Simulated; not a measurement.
The structure below was handed to an optimiser as a first guess. C3Si3, start arrangement: linear chain, atoms in the order Si-C-Si-C-Si-C.

```xyz
6

Si     0.0000     0.0000    -4.7755
C      0.0000     0.0000    -2.8653
Si     0.0000     0.0000    -0.9551
C      0.0000     0.0000     0.9551
Si     0.0000     0.0000     2.8653
C      0.0000     0.0000     4.7755
```
Charge 0, spin multiplicity 1.

Question: Describe the outcome of relaxing it with PBE-D3(BJ)/def2-TZVP, restricted.

Answer: After 7 energy evaluations the energy has fallen by 56.7 kcal/mol and the network of the start is kept, and the end is a linear chain Si–C–Si–C–Si–C. The end point (C∞v): saddle of order 2, 118i, 62i cm⁻¹. The lowest imaginary mode moves mainly C4. The symmetry of the start probably held the run here.
Displaced along the imaginary mode, the structure relaxes by a further 1.33 kcal/mol and now the bonds are those of the previous point: a bent chain Si–C–Si–C–Si–C (now against before: sorted bond angles differing by up to 47°). The end point (Cs): first-order saddle, 62i cm⁻¹. The lowest imaginary mode moves mainly C6, Si5, C4.
Followed downhill from there, the structure relaxes by a further 0.61 kcal/mol and now the bonds are those of the previous point: a bent chain Si–C–Si–C–Si–C (now against before: sorted bond angles differing by up to 27°). The end point (C1): minimum.

Final geometry:
```xyz
6

Si     0.4314     0.0426    -4.0263
C     -0.0902     0.0645    -2.4131
Si    -0.1178    -0.0417    -0.7237
C     -0.7001     0.1429     0.8808
Si    -0.1993    -0.3860     2.4516
C      0.5554     0.4352     3.8307
```

Another start of this set ends 140.0 kcal/mol lower at this level (three-dimensional, 11 bonds (1 C with 4 neighbours, 2 C with 5 neighbours, 1 Si with 2 neighbours, 2 Si with 3 neighbours); Cs). The multiplicity was held at 1; other spin states were not compared, and one may lie lower. At the first point: This linear structure has bending modes that are not degenerate, as happens for one component of a Π or Δ state; one real determinant describes such a state only in part, and the triplet of the same configuration is expected lower. Bonds are judged by distance (1.2 times the sum of covalent radii, 1.32 for bridging hydrogen, 1.5 where pieces are held stiffly; atoms across a flat four-ring of two O, N, S or halogen bridges, and doubly bridged s-block atoms, are not joined).
